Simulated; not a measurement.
# S on Cu(110): change of the work function, part 2 of 4

Wanted: Δφ(θ) for S/Cu(110), starting from the hollow site.

Plane-wave DFT, PBE, built-in PAW.

So far, work function, upper face (eV): step 2 (the clean slab) 4.43.

### 3. Adsorbate added, k-mesh 4×4×1, coverage 0.111 ML

System of this step: Cu36S (S/Cu(110)). The cell holds 37 atoms: 36 Cu and 1 S. Its edges and angles: a = 10.830 Å, b = 7.658 Å, c = 22.830 Å, α = 90.0°, β = 90.0°, γ = 90.0°. Vacuum lies along c.

The clean slab as it ended is repeated in the plane and the adsorbate is set on one face; the cell's size fixes the coverage, and the k-mesh shrinks with it to keep the sampling density about even. Adsorbate and upper layers relax, since the dipole depends on the height.

Contents of input.yaml:

```yaml
crystal:
  lattice:
    - [10.83, 0.0, 0.0]
    - [0.0, 7.6579664403, 0.0]
    - [0.0, 0.0, 22.8303821922]
  atoms:
    - { symbol: Cu, position: [0.1666666667, 0.1666666667, 0.3942115346] }
    - { symbol: Cu, position: [0.0, 0.0, 0.4501163255] }
    - { symbol: Cu, position: [0.1666666667, 0.1666666667, 0.5093517742] }
    - { symbol: Cu, position: [0.0, 0.0, 0.5604391874] }
    - { symbol: Cu, position: [0.1666666667, 0.5, 0.3942115346] }
    - { symbol: Cu, position: [0.0, 0.3333333333, 0.4501163255] }
    - { symbol: Cu, position: [0.1666666667, 0.5, 0.5093517742] }
    - { symbol: Cu, position: [0.0, 0.3333333333, 0.5604391874] }
    - { symbol: Cu, position: [0.1666666667, 0.8333333333, 0.3942115346] }
    - { symbol: Cu, position: [0.0, 0.6666666667, 0.4501163255] }
    - { symbol: Cu, position: [0.1666666667, 0.8333333333, 0.5093517742] }
    - { symbol: Cu, position: [0.0, 0.6666666667, 0.5604391874] }
    - { symbol: Cu, position: [0.5, 0.1666666667, 0.3942115346] }
    - { symbol: Cu, position: [0.3333333333, 0.0, 0.4501163255] }
    - { symbol: Cu, position: [0.5, 0.1666666667, 0.5093517742] }
    - { symbol: Cu, position: [0.3333333333, 0.0, 0.5604391874] }
    - { symbol: Cu, position: [0.5, 0.5, 0.3942115346] }
    - { symbol: Cu, position: [0.3333333333, 0.3333333333, 0.4501163255] }
    - { symbol: Cu, position: [0.5, 0.5, 0.5093517742] }
    - { symbol: Cu, position: [0.3333333333, 0.3333333333, 0.5604391874] }
    - { symbol: Cu, position: [0.5, 0.8333333333, 0.3942115346] }
    - { symbol: Cu, position: [0.3333333333, 0.6666666667, 0.4501163255] }
    - { symbol: Cu, position: [0.5, 0.8333333333, 0.5093517742] }
    - { symbol: Cu, position: [0.3333333333, 0.6666666667, 0.5604391874] }
    - { symbol: Cu, position: [0.8333333333, 0.1666666667, 0.3942115346] }
    - { symbol: Cu, position: [0.6666666667, 0.0, 0.4501163255] }
    - { symbol: Cu, position: [0.8333333333, 0.1666666667, 0.5093517742] }
    - { symbol: Cu, position: [0.6666666667, 0.0, 0.5604391874] }
    - { symbol: Cu, position: [0.8333333333, 0.5, 0.3942115346] }
    - { symbol: Cu, position: [0.6666666667, 0.3333333333, 0.4501163255] }
    - { symbol: Cu, position: [0.8333333333, 0.5, 0.5093517742] }
    - { symbol: Cu, position: [0.6666666667, 0.3333333333, 0.5604391874] }
    - { symbol: Cu, position: [0.8333333333, 0.8333333333, 0.3942115346] }
    - { symbol: Cu, position: [0.6666666667, 0.6666666667, 0.4501163255] }
    - { symbol: Cu, position: [0.8333333333, 0.8333333333, 0.5093517742] }
    - { symbol: Cu, position: [0.6666666667, 0.6666666667, 0.5604391874] }
    - { symbol: S, position: [0.1666666667, 0.1666666667, 0.6057884654] }
kpoints:
  mp_grid: { grid: [4, 4, 1] }
hamiltonian:
  xc: pbe
scf:
  occupations: { method: fermi_dirac, width: 0.1 }
  convergence: { dr2_threshold: 1.0e-08 }
efield:
  axis: 3
  dipole_correction: true
  ramp_position: 0.97
  ramp_width: 0.06
relax:
  f_tol: 0.02
  max_steps: 60
  constraints:
    - { sites: [0, 1, 4, 5, 8, 9, 12, 13, 16, 17, 20, 21, 24, 25, 28, 29, 32, 33] }
output:
  write_potential: true
  write_density: true
  volumetric_format: npy
```

Command:

```bash
> dft run input.yaml --threads 4 --pin off --max-ram 16384MiB --backend cpu --events-out ev --progress --plain --runs-dir out
```

Numbers of over 12 decimals in the logs are rounded to 6 here.

The program printed:

```text
[...]
Crystal: 37 atoms, lattice volume = 1893.455 Å³
Basis set: ecut = 420 eV, 36993 PW (Γ), exchange–correlation on 150×108×320 points (8 copies of the dense FFT grid, shifted against one another)
Bands: 414, of which v1, the nominal top of the filled ones, is band 345 counted from 1 (344 counted from 0)
Symmetry: 4 space group operations
[...]
k-points: 9 of 16
[...]
SCF iter   1: F=—  HF=-239393.371473 eV  |F-HF|=—  |Δ(HF+E_count)|=         —  Δρ=1.91e-3  dr2=3.10e-1  ethr=1.77e-3  p=-0.076 e·Å  D=-7.25e-3 V/Å  ΔV_dip=0.17 eV  dr2_dipole=3.65e-3  V_vac-E_F(+/−)=4.48/4.31 eV  ⟨swp⟩=10.9  Hψ=19257  notcnv=0  defer=134
[...]
SCF iter  14: F=-239393.373517 eV  HF=-239393.373517 eV  |F-HF|=5.81e-8  |Δ(HF+E_count)|=   1.21e-8  Δρ=2.45e-7  dr2=1.45e-9  ethr=1.45e-12  p=-0.083 e·Å  D=-7.91e-3 V/Å  ΔV_dip=0.18 eV  dr2_dipole=1.05e-11  V_vac-E_F(+/−)=4.61/4.43 eV  ⟨swp⟩=8.1  Hψ=21758  notcnv=0
SCF 1 converged in 14 iterations: F = -239393.373517 eV  dr2 = 1.45e-9
[...]
relax step   1: F+E_penalty+E_count = -239393.37351728 eV  Δ(F+E_penalty+E_count) = +0.000e0 eV  max|allowed force component| = 1.308e0 eV/Å  Δτ_max = 0.0000 Å  (14 SCF iters, accepted)
[...]
SCF iter  10: F=-239393.459650 eV  HF=-239393.459650 eV  |F-HF|=7.99e-8  |Δ(HF+E_count)|=   1.31e-8  Δρ=6.44e-7  dr2=8.56e-9  ethr=1.45e-12  p=-0.087 e·Å  D=-8.27e-3 V/Å  ΔV_dip=0.19 eV  dr2_dipole=4.46e-11  V_vac-E_F(+/−)=4.61/4.43 eV  ⟨swp⟩=7.0  Hψ=24858  notcnv=0
SCF 2 converged in 10 iterations: F = -239393.459650 eV  dr2 = 8.56e-9
[...]
relax step   2: F+E_penalty+E_count = -239393.45964996 eV  Δ(F+E_penalty+E_count) = -8.613e-2 eV  max|allowed force component| = 9.320e-1 eV/Å  Δτ_max = 0.0277 Å  (10 SCF iters, accepted)
SCF iter   1: F=—  HF=-239393.646655 eV  |F-HF|=—  |Δ(HF+E_count)|=         —  Δρ=3.78e-3  dr2=1.43e-1  ethr=2.34e-4  p=-0.087 e·Å  D=-8.27e-3 V/Å  ΔV_dip=0.19 eV  dr2_dipole=9.49e-4  V_vac-E_F(+/−)=4.61/4.42 eV  ⟨swp⟩=6.4  Hψ=13009  notcnv=0  defer=297
[...]
SCF iter  12: F=-239393.580405 eV  HF=-239393.580405 eV  |F-HF|=3.57e-8  |Δ(HF+E_count)|=   7.51e-8  Δρ=6.34e-7  dr2=6.91e-9  ethr=1.45e-12  p=-0.090 e·Å  D=-8.60e-3 V/Å  ΔV_dip=0.20 eV  dr2_dipole=1.12e-10  V_vac-E_F(+/−)=4.61/4.41 eV  ⟨swp⟩=8.1  Hψ=22745  notcnv=0
SCF 3 converged in 12 iterations: F = -239393.580405 eV  dr2 = 6.91e-9
relax step   3: F+E_penalty+E_count = -239393.58040517 eV  Δ(F+E_penalty+E_count) = -1.208e-1 eV  max|allowed force component| = 2.148e-1 eV/Å  Δτ_max = 0.1084 Å  (12 SCF iters, accepted)
[...]
relax step   4: F+E_penalty+E_count = -239393.58946204 eV  Δ(F+E_penalty+E_count) = -9.057e-3 eV  max|allowed force component| = 7.959e-2 eV/Å  Δτ_max = 0.0409 Å  (10 SCF iters, accepted)
SCF iter   1: F=—  HF=-239393.593306 eV  |F-HF|=—  |Δ(HF+E_count)|=         —  Δρ=6.10e-4  dr2=4.42e-3  ethr=6.06e-6  p=-0.095 e·Å  D=-9.10e-3 V/Å  ΔV_dip=0.21 eV  dr2_dipole=2.16e-5  V_vac-E_F(+/−)=4.62/4.42 eV  ⟨swp⟩=6.0  Hψ=11446  notcnv=0  defer=184
[...]
SCF iter  10: F=-239393.591354 eV  HF=-239393.591354 eV  |F-HF|=3.16e-8  |Δ(HF+E_count)|=   7.51e-9  Δρ=4.55e-7  dr2=3.09e-9  ethr=1.45e-12  p=-0.100 e·Å  D=-9.51e-3 V/Å  ΔV_dip=0.22 eV  dr2_dipole=2.90e-14  V_vac-E_F(+/−)=4.63/4.42 eV  ⟨swp⟩=8.2  Hψ=22666  notcnv=0
SCF 5 converged in 10 iterations: F = -239393.591354 eV  dr2 = 3.09e-9
relax step   5: F+E_penalty+E_count = -239393.59135360 eV  Δ(F+E_penalty+E_count) = -1.892e-3 eV  max|allowed force component| = 5.760e-3 eV/Å  Δτ_max = 0.0264 Å  (10 SCF iters, accepted)
NSCF: frozen V_eff on 9 k-points
the band table was solved once a step of the walk had ended and its energy, with any forces and stress, was formed, with the checks that follow a solve (15617 applications of the Hamiltonian). They found nothing against the state; the energy, forces and stress were not computed again (output.eigenvalues in the input reference)
WARN: The output density's exchange-correlation potential varies sharply where the density is thin. Do not read a vacuum level from v_tot or v_xc, or from such a field of the output density. On a cell that repeats whose density bears no net charge and no dipole along the vacuum's axis use v_es (v_loc + v_h of the components); under efield.dipole_correction with no amplitude use v_es + v_field, which holds any externa [...]
SCF converged after 10 iterations
Free energy (F): -239393.591354 eV
[...]
Internal energy: -239393.146327 eV  (E = F + TS)
E sigma→0 (E₀):  -239393.368841 eV
Entropy (-TS):   -0.445026 eV (-12.028 meV/atom)
Fermi energy:    0.419437 eV
Dipole field:    D = -0.009511 V/Å  (p = -0.099527 e·Å, saw-weighted, corrected)
Work function:   Φ+ = 4.6327 eV   Φ− = 4.4156 eV
[...]
--- Forces (eV/Å), atoms counted from 1 ---
  atom   1  Cu     0.00000000     0.00000000     0.23914777
  atom   2  Cu    -0.13364330    -0.06417464    -0.37344559
  atom   3  Cu     0.00000000     0.00000000    -0.00366287
  atom   4  Cu     0.00098225    -0.00062727     0.00576039
  atom   5  Cu     0.00000000    -0.00605081     0.28841785
  atom   6  Cu    -0.13364330     0.06417464    -0.37344559
  atom   7  Cu     0.00000000    -0.00216008    -0.00082474
  atom   8  Cu     0.00098225     0.00062727     0.00576039
  atom   9  Cu     0.00000000     0.00605081     0.28841785
  atom  10  Cu    -0.13810663     0.00000000    -0.47309810
  atom  11  Cu     0.00000000     0.00216008    -0.00082474
  atom  12  Cu     0.00188528     0.00000000    -0.00020150
  atom  13  Cu    -0.00108524     0.00000000     0.38894156
  atom  14  Cu     0.13364330    -0.06417464    -0.37344559
  atom  15  Cu    -0.00149827     0.00000000    -0.00265312
  atom  16  Cu    -0.00098225    -0.00062727     0.00576039
  atom  17  Cu     0.00631221    -0.00247136     0.43917370
  atom  18  Cu     0.13364330     0.06417464    -0.37344559
  atom  19  Cu    -0.00083794    -0.00002440    -0.00091150
  atom  20  Cu    -0.00098225     0.00062727     0.00576039
  atom  21  Cu     0.00631221     0.00247136     0.43917370
  atom  22  Cu     0.13810663     0.00000000    -0.47309810
  atom  23  Cu    -0.00083794     0.00002440    -0.00091150
  atom  24  Cu    -0.00188528     0.00000000    -0.00020150
  atom  25  Cu     0.00108524     0.00000000     0.38894156
  atom  26  Cu     0.00000000    -0.01962683    -0.32984489
  atom  27  Cu     0.00149827     0.00000000    -0.00265312
  atom  28  Cu     0.00000000     0.00053947    -0.00061502
  atom  29  Cu    -0.00631221    -0.00247136     0.43917370
  atom  30  Cu     0.00000000     0.01962683    -0.32984489
  atom  31  Cu     0.00083794    -0.00002440    -0.00091150
  atom  32  Cu     0.00000000    -0.00053947    -0.00061502
  atom  33  Cu    -0.00631221     0.00247136     0.43917370
  atom  34  Cu     0.00000000     0.00000000    -0.25166359
  atom  35  Cu     0.00083794     0.00002440    -0.00091150
  atom  36  Cu     0.00000000     0.00000000    -0.00321432
  atom  37  S      0.00000000     0.00000000    -0.00315610
  max |Σ_I F_I| component: 3.00e-6 eV/Å
--- Band table (eV; the first three rows and the last of 9) ---
  k-point 0: bands = [... 341 lower, -0.3700, -0.3125, -0.1134, 0.1146, 0.5268, 0.6009, 0.6063, 0.7831, ... 65 higher]
  k-point 1: bands = [... 341 lower, -0.1418, -0.0505, 0.0584, 0.0754, 0.1628, 0.5932, 1.0570, 1.1103, ... 65 higher]
  k-point 2: bands = [... 341 lower, 0.4411, 0.4729, 0.5016, 0.5025, 0.5036, 0.6371, 0.7634, 0.8972, ... 65 higher]
  k-point 8: bands = [... 341 lower, 0.5228, 0.5409, 0.5842, 0.6026, 0.6528, 0.6585, 0.7084, 0.7581, ... 65 higher]
--- Relaxed structure (5 steps of the walk, 5 accepted, 0 SCFs on fresh bases) ---
  F+E_penalty+E_count = -239393.59135360 eV   max|allowed force component| = 5.760e-3 eV/Å
  atoms:
    - { symbol: Cu, position: [0.166667, 0.166667, 0.394212] }
    - { symbol: Cu, position: [1.6666659794015235e-11, 1.6666659794015235e-11, 0.450116] }
    - { symbol: Cu, position: [0.166667, 0.166667, 0.502894] }
    - { symbol: Cu, position: [0.010595, -0.00189877, 0.563700] }
    - { symbol: Cu, position: [0.166667, 0.500000, 0.394212] }
    - { symbol: Cu, position: [1.6666659794015235e-11, 0.333333, 0.450116] }
    - { symbol: Cu, position: [0.166667, 0.503479, 0.505873] }
    - { symbol: Cu, position: [0.010595, 0.335232, 0.563700] }
    - { symbol: Cu, position: [0.166667, 0.833333, 0.394212] }
    - { symbol: Cu, position: [1.6666659794015235e-11, 0.666667, 0.450116] }
    - { symbol: Cu, position: [0.166667, 0.829855, 0.505873] }
    - { symbol: Cu, position: [0.00277717, 0.666667, 0.559949] }
    - { symbol: Cu, position: [0.500000, 0.166667, 0.394212] }
    - { symbol: Cu, position: [0.333333, 1.6666659794015235e-11, 0.450116] }
    - { symbol: Cu, position: [0.495544, 0.166667, 0.510491] }
    - { symbol: Cu, position: [0.322738, -0.00189877, 0.563700] }
    - { symbol: Cu, position: [0.500000, 0.500000, 0.394212] }
    - { symbol: Cu, position: [0.333333, 0.333333, 0.450116] }
    - { symbol: Cu, position: [0.495764, 0.496217, 0.510944] }
    - { symbol: Cu, position: [0.322738, 0.335232, 0.563700] }
    - { symbol: Cu, position: [0.500000, 0.833333, 0.394212] }
    - { symbol: Cu, position: [0.333333, 0.666667, 0.450116] }
    - { symbol: Cu, position: [0.495764, 0.837117, 0.510944] }
    - { symbol: Cu, position: [0.330556, 0.666667, 0.559949] }
    - { symbol: Cu, position: [0.833333, 0.166667, 0.394212] }
    - { symbol: Cu, position: [0.666667, 1.6666659794015235e-11, 0.450116] }
    - { symbol: Cu, position: [0.837789, 0.166667, 0.510491] }
    - { symbol: Cu, position: [0.666667, 0.000912506, 0.559335] }
    - { symbol: Cu, position: [0.833333, 0.500000, 0.394212] }
    - { symbol: Cu, position: [0.666667, 0.333333, 0.450116] }
    - { symbol: Cu, position: [0.837569, 0.496217, 0.510944] }
    - { symbol: Cu, position: [0.666667, 0.332421, 0.559335] }
    - { symbol: Cu, position: [0.833333, 0.833333, 0.394212] }
    - { symbol: Cu, position: [0.666667, 0.666667, 0.450116] }
    - { symbol: Cu, position: [0.837569, 0.837117, 0.510944] }
    - { symbol: Cu, position: [0.666667, 0.666667, 0.558576] }
    - { symbol: S, position: [0.166667, 0.166667, 0.610436] }
```

Run time: 41 min. Hardware: 4 threads of Arm Neoverse V1, shared host; peak memory 12 GiB.

Relaxation path:

```
step  energy less that of the first step (eV)  largest force component (eV/Å)
   1                                   0.0000                          1.3079
   2                                  -0.0861                          0.9320
   3                                  -0.2069                          0.2148
   4                                  -0.2159                          0.0796
   5                                  -0.2178                          0.0058
```

Forces are held to the 4 operations that the run works with; a distortion that breaks them can't arise in this run.

The atoms that moved most (Å):

```
atom      dx      dy      dz  length
 Cu3   0.000   0.000  -0.147   0.147
Cu16  -0.115  -0.015   0.074   0.138
Cu20  -0.115   0.015   0.074   0.138
 Cu8   0.115   0.015   0.074   0.138
 Cu4   0.115  -0.015   0.074   0.138
 S37   0.000   0.000   0.106   0.106
 Cu7   0.000   0.027  -0.079   0.084
Cu11   0.000  -0.027  -0.079   0.084
```

The relaxed structure:

```xyz
37
Lattice="10.8300 0.0000 0.0000 0.0000 7.6580 0.0000 0.0000 0.0000 22.8304" Properties=species:S:1:pos:R:3
Cu    1.8050    1.2763    9.0000
Cu    0.0000    0.0000   10.2763
Cu    1.8050    1.2763   11.4813
Cu    0.1147   -0.0145   12.8695
Cu    1.8050    3.8290    9.0000
Cu    0.0000    2.5527   10.2763
Cu    1.8050    3.8556   11.5493
Cu    0.1147    2.5672   12.8695
Cu    1.8050    6.3816    9.0000
Cu    0.0000    5.1053   10.2763
Cu    1.8050    6.3550   11.5493
Cu    0.0301    5.1053   12.7838
Cu    5.4150    1.2763    9.0000
Cu    3.6100    0.0000   10.2763
Cu    5.3667    1.2763   11.6547
Cu    3.4953   -0.0145   12.8695
Cu    5.4150    3.8290    9.0000
Cu    3.6100    2.5527   10.2763
Cu    5.3691    3.8000   11.6651
Cu    3.4953    2.5672   12.8695
Cu    5.4150    6.3816    9.0000
Cu    3.6100    5.1053   10.2763
Cu    5.3691    6.4106   11.6651
Cu    3.5799    5.1053   12.7838
Cu    9.0250    1.2763    9.0000
Cu    7.2200    0.0000   10.2763
Cu    9.0733    1.2763   11.6547
Cu    7.2200    0.0070   12.7698
Cu    9.0250    3.8290    9.0000
Cu    7.2200    2.5527   10.2763
Cu    9.0709    3.8000   11.6651
Cu    7.2200    2.5457   12.7698
Cu    9.0250    6.3816    9.0000
Cu    7.2200    5.1053   10.2763
Cu    9.0709    6.4106   11.6651
Cu    7.2200    5.1053   12.7525
S     1.8050    1.2763   13.9365
```

This step gave:

| Property | Result |
| --- | --- |
| energy at zero smearing | -239393.3688 eV |
| work function, upper face | 4.633 eV |
| work function, lower face | 4.416 eV |
| dipole along the normal | -0.09953 e·Å |
| step between the vacuum levels | 0.2171 eV |

Running mean over 1.276 Å of the planar mean; the ramp of the sawtooth is left out. Electron's electrostatic potential energy less the Fermi level against z:

z (Å), electron's electrostatic potential energy less the Fermi level (eV) and a bar from the least value:
```
        3       4.42 ##############################
        4       4.42 ##############################
        5       4.41 ##############################
        6       4.39 #############################
        7       4.16 #############################
        8       0.97 ######################
        9      -7.52 ####
       10      -8.65 ##
       11      -8.26 ##
       12      -9.38 
       13      -7.15 #####
       14       1.27 #######################
       15       4.14 #############################
       16       4.60 ##############################
       17       4.63 ##############################
       18       4.63 ##############################
       19       4.63 ##############################
```

The relaxation took 5 steps and lowered the energy by 0.22 eV; the largest force on the free atoms ends at 0.0058 eV/Å.

The covered face has 4.63 eV, +0.20 eV against the clean one; the bare back face has moved by -0.01 eV, a measure of how thin the slab is.

(Part 2 of 4 ends here.)

[Logs are printed without paths, hosts, clocks, repeated set-up lines and the standing remarks that a program may print on its own settings, such as how far it seeks lower states.]

[Hosts, paths, dates, database ids (printed as entryN), source tags and the programs' standing remarks are cut or masked in the printed files.]

[Maps of the electrostatic potential energy from the program leave out the sawtooth potential of an applied field or a dipole correction, so their vacuum need not be flat; planar profiles and work functions include it.]
